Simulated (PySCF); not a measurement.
Level of theory: PBE0-D3(BJ)/def2-TZVP (PySCF). All species are isolated molecules in the gas phase. 

Reference species (SMILES): `[CH]C` (lower triplet) (neutral, multiplicity 3).

The highest occupied spin orbital is -6.10 eV.

Changed species: `[CH2]` (lower triplet) (X = H, multiplicity 3; the reference has X = methyl, multiplicity 3).

### Question
Predict the effect on the highest occupied spin orbital.

### Answer
the highest occupied spin orbital falls by 1.07 eV, to -7.17 eV.
